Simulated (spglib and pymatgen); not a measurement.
```
CELL_PARAMETERS angstrom
      5.71762     0.00000     0.00000
      0.00000     7.70201     0.00000
      0.00000     0.00000     5.34771
ATOMIC_POSITIONS crystal
  Y  0.92848 0.75000 0.02218
  Y  0.07152 0.25000 0.97782
  Y  0.57152 0.25000 0.52218
  Y  0.42848 0.75000 0.47782
  Ti 0.50000 0.50000 0.00000
  Ti 0.00000 0.50000 0.50000
  Ti 0.00000 0.00000 0.50000
  Ti 0.50000 0.00000 0.00000
  O  0.30185 0.44223 0.69049
  O  0.69815 0.55777 0.30951
  O  0.19815 0.55777 0.19049
  O  0.80185 0.44223 0.80951
  O  0.80185 0.05777 0.80951
  O  0.19815 0.94223 0.19049
  O  0.69815 0.94223 0.30951
  O  0.30185 0.05777 0.69049
  O  0.45465 0.25000 0.12051
  O  0.54535 0.75000 0.87949
  O  0.04535 0.75000 0.62051
  O  0.95465 0.25000 0.37949
```

Problem. Give the reciprocal lattice vectors (with 2π) and the volume of the Brillouin zone.

Solution. rows in 1/Å:
```
1.0989  0.0000  0.0000
0.0000  0.8158  0.0000
0.0000  0.0000  1.1749
```

Zone volume 1.053 Å⁻³.

Problem. Reduce the Γ-centred 6×5×6 Monkhorst–Pack mesh by symmetry and time reversal: how many points are left?

Solution. 48 of 180.

Structure: Materials Project mp-4355, relaxed with DFT. Worked out with spglib and pymatgen to 0.01 Å.
